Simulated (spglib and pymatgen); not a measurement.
Film: ScPRu, P-62m (No. 189), a = b = 6.5435 Å, c = 3.6278 Å, α = β = 90.00°, γ = 120.00°.

Substrate: TiO2, P4₂/mnm (No. 136), a = b = 4.5998 Å, c = 2.9592 Å, α = β = γ = 90.00°; face (001).

Q: Find a small coincidence cell for low-index faces of ScPRu on TiO2 (001), and its misfit.

A: This is not unique; one that fits is lattice matching after Zur and McGill, cells up to 250 Å², about 3 % in length and 1 % in angle, strain as put on the film; geometry alone, chemistry at the interface ignored.

```tsv
film face	film meshes	substrate meshes	area (Å²)	side 1 (Å)	side 2 (Å)	angle (°)	strain 1 (%)	strain 2 (%)
(001)	none	–	–	–	–	–	–	–
(100)	7	8	169.3	6.51	26.02	90.0	-0.6	+2.5
(110)	none	–	–	–	–	–	–	–
(101)	4	8	169.3	13.01	14.55	63.4	-0.6	-2.8
```

TiO2: Coordinates from mp-2657 of the Materials Project (computed, not measured).

The structure is the DFT-relaxed one (GGA, GGA+U or r2SCAN) of Materials Project entry mp-16305. By spglib and pymatgen, symprec 0.01 Å.
